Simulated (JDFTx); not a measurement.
System: YAu2(001) (I4/mmm bulk; lattice of mp-1018113, not re-optimised at this level), 1x1 cell of 6 atoms in 6 planes (Au outermost, slab composition Y2Au4), area 13.86 Å² a face, 7.5 Å between the outermost planes in a cell 23.5 Å high; k mesh 6×6×1, Fermi width 0.01 Ha, no spin polarisation. Whether this polymorph is the ambient one wasn't checked.

Profiles through the double layer of this slab, charged, in linear PCM (GLSSA13), water, 0.5 M KCl; PBE, GBRV ultrasoft potentials, plane waves to 20/100 Ha, JDFTx (a modified build). z is the height above the outermost atoms, φ the plane-averaged electrostatic potential energy of an electron (zero in the bulk liquid), ρ_b the bound charge of solvent and ions, s the cavity shape function (0 in the solid, 1 in the liquid).

```json
[
 {"z (Å)": "0.93", "n (e/Å³)": "0.1303", "s": "0.00", "φ (eV)": "-1.073", "ρ_b (10⁻³ e/Å³)": "-0.23"},
 {"z (Å)": "1.40", "n (e/Å³)": "0.0350", "s": "0.00", "φ (eV)": "-0.382", "ρ_b (10⁻³ e/Å³)": "0.38"},
 {"z (Å)": "1.87", "n (e/Å³)": "0.0102", "s": "0.06", "φ (eV)": "-0.013", "ρ_b (10⁻³ e/Å³)": "1.94"},
 {"z (Å)": "2.34", "n (e/Å³)": "0.0031", "s": "0.43", "φ (eV)": "0.028", "ρ_b (10⁻³ e/Å³)": "2.38"},
 {"z (Å)": "2.81", "n (e/Å³)": "0.0010", "s": "0.92", "φ (eV)": "0.026", "ρ_b (10⁻³ e/Å³)": "1.12"},
 {"z (Å)": "3.28", "n (e/Å³)": "0.0003", "s": "1.00", "φ (eV)": "0.023", "ρ_b (10⁻³ e/Å³)": "0.37"},
 {"z (Å)": "3.75", "n (e/Å³)": "0.0001", "s": "1.00", "φ (eV)": "0.021", "ρ_b (10⁻³ e/Å³)": "0.12"},
 {"z (Å)": "4.22", "n (e/Å³)": "0.0000", "s": "1.00", "φ (eV)": "0.019", "ρ_b (10⁻³ e/Å³)": "0.04"},
 {"z (Å)": "4.69", "n (e/Å³)": "0.0000", "s": "1.00", "φ (eV)": "0.017", "ρ_b (10⁻³ e/Å³)": "0.02"},
 {"z (Å)": "5.16", "n (e/Å³)": "0.0000", "s": "1.00", "φ (eV)": "0.015", "ρ_b (10⁻³ e/Å³)": "0.01"},
 {"z (Å)": "5.63", "n (e/Å³)": "0.0000", "s": "1.00", "φ (eV)": "0.013", "ρ_b (10⁻³ e/Å³)": "0.01"},
 {"z (Å)": "6.10", "n (e/Å³)": "0.0000", "s": "1.00", "φ (eV)": "0.012", "ρ_b (10⁻³ e/Å³)": "0.00"},
 {"z (Å)": "6.57", "n (e/Å³)": "0.0000", "s": "1.00", "φ (eV)": "0.011", "ρ_b (10⁻³ e/Å³)": "0.00"},
 {"z (Å)": "7.04", "n (e/Å³)": "0.0000", "s": "1.00", "φ (eV)": "0.010", "ρ_b (10⁻³ e/Å³)": "0.00"},
 {"z (Å)": "7.51", "n (e/Å³)": "0.0000", "s": "1.00", "φ (eV)": "0.009", "ρ_b (10⁻³ e/Å³)": "0.00"}
]
```

Problem. Is the electrode positively or negatively charged, and roughly by how much?

Solution. Negatively: σ = -4.6 μC/cm² per face. The liquid's bound charge is of the opposite sign overall, and far from the surface φ decays with the screening length (4.3 Å).
